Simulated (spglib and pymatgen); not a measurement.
Here is the system:

```cif
data_AlLa6Mg22
_chemical_formula_sum 'La6 Mg22 Al1'
_space_group_name_H-M_alt 'P 1'
_space_group_IT_number 1
_cell_length_a 10.30267
_cell_length_b 10.30267
_cell_length_c 10.30267
_cell_angle_alpha 60.000
_cell_angle_beta 60.000
_cell_angle_gamma 60.000
loop_
_space_group_symop_operation_xyz
  'x, y, z'
loop_
_atom_site_label
_atom_site_type_symbol
_atom_site_fract_x
_atom_site_fract_y
_atom_site_fract_z
_atom_site_occupancy
La1 La 0.78796 0.21204 0.21204 1
La2 La 0.21204 0.78796 0.78796 1
La3 La 0.21204 0.78796 0.21204 1
La4 La 0.78796 0.21204 0.78796 1
La5 La 0.21204 0.21204 0.78796 1
La6 La 0.78796 0.78796 0.21204 1
Mg1 Mg 0.86369 0.37877 0.37877 1
Mg2 Mg 0.13631 0.62123 0.62123 1
Mg3 Mg 0.62123 0.62123 0.13631 1
Mg4 Mg 0.37877 0.37877 0.86369 1
Mg5 Mg 0.37877 0.86369 0.37877 1
Mg6 Mg 0.62123 0.13631 0.62123 1
Mg7 Mg 0.62123 0.62123 0.62123 1
Mg8 Mg 0.37877 0.37877 0.37877 1
Mg9 Mg 0.82881 0.82881 0.82881 1
Mg10 Mg 0.17119 0.17119 0.17119 1
Mg11 Mg 0.48643 0.17119 0.17119 1
Mg12 Mg 0.51357 0.82881 0.82881 1
Mg13 Mg 0.82881 0.82881 0.51357 1
Mg14 Mg 0.17119 0.17119 0.48643 1
Mg15 Mg 0.17119 0.48643 0.17119 1
Mg16 Mg 0.82881 0.51357 0.82881 1
Mg17 Mg 0.00000 0.00000 0.50000 1
Mg18 Mg 0.50000 0.50000 0.00000 1
Mg19 Mg 0.50000 0.00000 0.00000 1
Mg20 Mg 0.00000 0.50000 0.50000 1
Mg21 Mg 0.00000 0.50000 0.00000 1
Mg22 Mg 0.50000 0.00000 0.50000 1
Al1 Al 0.50000 0.50000 0.50000 1
```

### Question
Reduce this cell to its standard setting and name the space group.

### Answer
Cubic, point group m-3m, Pearson symbol cF116; the primitive cell holds 29 atoms. Sites, in one of the equivalent choices of origin:

Space group Fm-3m (No. 225); a = 14.570 Å, b = 14.570 Å, c = 14.570 Å, α = 90.00°, β = 90.00°, γ = 90.00°

```json
[
 {"atom": "La", "site": "24e", "symmetry": "4m.m", "x": "0.0000", "y": "0.0000", "z": "0.2120"},
 {"atom": "Mg", "site": "32f", "symmetry": ".3m", "x": "0.3788", "y": "0.3788", "z": "0.3788"},
 {"atom": "Mg", "site": "32f", "symmetry": ".3m", "x": "0.1712", "y": "0.1712", "z": "0.1712"},
 {"atom": "Mg", "site": "24d", "symmetry": "m.mm", "x": "0.0000", "y": "0.2500", "z": "0.2500"},
 {"atom": "Al", "site": "4b", "symmetry": "m-3m", "x": "0.5000", "y": "0.5000", "z": "0.5000"}
]
```

The structure is the DFT-relaxed one (GGA, GGA+U or r2SCAN) of Materials Project entry mp-640898. (spglib and pymatgen; tolerance 0.01 Å.)
